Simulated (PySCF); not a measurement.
Gas-phase reaction: 2 BH2Cl ⇌ B + BHCl2 + 3 H

Method: PySCF energies plus ideal-gas RRHO corrections (1 bar). † marks an energy on the PBE0/def2-TZVP geometry and frequencies; other levels use their own. CCSD(T) freezes the core. 6-31G* has spherical d functions here. Open shells (unrestricted): B (multiplicity 2, electronic degeneracy 6), H (multiplicity 2); the rest are closed-shell singlets. Spin-orbit splitting is ignored; it lowers the true energy and changes the entropy of B. B3LYP is the form with VWN-RPA correlation. BH2Cl: computed as isolated molecules; such fragments, hydroxides, amides, oligomers or adducts are transient or little studied in the gas. CCSD(T) isn't extrapolated to the basis-set limit; its ΔH°(298 K) is 1088.4 kJ in def2-SVP and 1113.8 kJ in def2-TZVPP. The harmonic model lacks anharmonicity and excited electronic states, which grow with temperature; levels with a mode under 35 cm⁻¹ are left out.

ΔH° and ΔS° at 298 K: B3LYP/6-31G* 1160 kJ, 297 J/K; CCSD(T)/def2-SVP† 1088 kJ, 297 J/K; HF/def2-TZVP† 924 kJ, 297 J/K.

Q: With the heat capacities included, give log10 K (1 bar) at 1000, 1200, 1400, 1600, 2000 K from B3LYP/6-31G*, CCSD(T)/def2-SVP†, HF/def2-TZVP†.

A: 
| T (K) | B3LYP/6-31G* | CCSD(T)/def2-SVP† | HF/def2-TZVP† |
|---|---|---|---|
| 1000 | -44.0 | -40.2 | -31.6 |
| 1200 | -33.6 | -30.5 | -23.4 |
| 1400 | -26.2 | -23.5 | -17.4 |
| 1600 | -20.7 | -18.3 | -13.0 |
| 2000 | -12.8 | -11.0 | -6.7 |
